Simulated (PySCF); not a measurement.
Gas-phase reaction: 5 C2H4 = 2 CH4 + 4 C2H3 (vinyl)

Method: PySCF energies plus ideal-gas RRHO corrections (1 bar). Table values come from the NASA 1993 polynomials. † marks an energy on the PBE0/def2-TZVP geometry and frequencies. Open shells (unrestricted): C2H3 (vinyl) (multiplicity 2); the rest are closed-shell singlets. B3LYP is the form with VWN-RPA correlation. For this reaction the table lies outside the span of B3LYP, M06-2X, PBE0, r2SCAN, ωB97M-V, ωB97X-V in their largest bases here; which side is off was not settled. The harmonic model lacks anharmonicity and excited electronic states, which grow with temperature; levels with a mode under 35 cm⁻¹ are left out. The table's entry may be an old estimate for C2H3 (vinyl) (not checked at source).

log10 K (1 bar standard state):

```
T (K)  table  B3LYP/def2-TZVP†  M06-2X/def2-TZVP†  PBE/def2-TZVP†  PBE0/def2-QZVP†
-----  -----  ----------------  -----------------  --------------  ---------------
500    -71.1             -65.4              -68.4           -65.8            -65.1
1400   -17.9             -15.7              -16.8           -15.8            -15.6
1600   -14.2             -12.3              -13.2           -12.4            -12.2
2000    -9.1              -7.5               -8.2            -7.6             -7.4
2500    -4.9              -3.7               -4.3            -3.7             -3.6
```
Ten kJ in ΔG° is worth 1.04 decades in K at 500 K and 0.21 at 2500 K.
